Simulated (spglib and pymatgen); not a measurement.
Simulated powder pattern, Cu Kα1, λ = 1.54056 Å (kinematic, ideal powder, no thermal factors, no anomalous dispersion; the 14 strongest lines at most, above 1 %, up to 2θ = 90°):

```csv
2θ (°),I/Imax (%)
19.29,22
19.84,14
25.28,12
27.61,34
28.77,61
30.12,81
30.44,12
32.03,100
39.15,13
40.30,61
48.49,15
51.83,12
53.07,21
59.60,12
```

Problem. Pick the candidate that matches the pattern.
A) VBiO4, C2/c (No. 15), a = 7.3379 Å, b = 11.7477 Å, c = 5.1774 Å, α = γ = 90.00°, β = 134.88°
B) VBrO, Pmmn, origin choice 1 (No. 59), a = 3.4282 Å, b = 3.7769 Å, c = 8.7053 Å, α = β = γ = 90.00°
C) VBiO4, I4₁/amd, origin choice 1 (No. 141), a = b = 7.3015 Å, c = 6.4381 Å, α = β = γ = 90.00°
D) K4V2O7, C2/m (No. 12), a = 10.3623 Å, b = 6.2002 Å, c = 7.2044 Å, α = γ = 90.00°, β = 102.22°

Solution. D, K4V2O7, C2/m (No. 12), a = 10.3623 Å, b = 6.2002 Å, c = 7.2044 Å, α = γ = 90.00°, β = 102.22°

Other candidates: VBiO4, DFT-relaxed, Materials Project mp-545850; VBiO4, DFT-relaxed, Materials Project mp-23506; VBrO, DFT-relaxed, Materials Project mp-27841.

Structure: Materials Project mp-557105, relaxed with DFT. (spglib and pymatgen; tolerance 0.01 Å.)
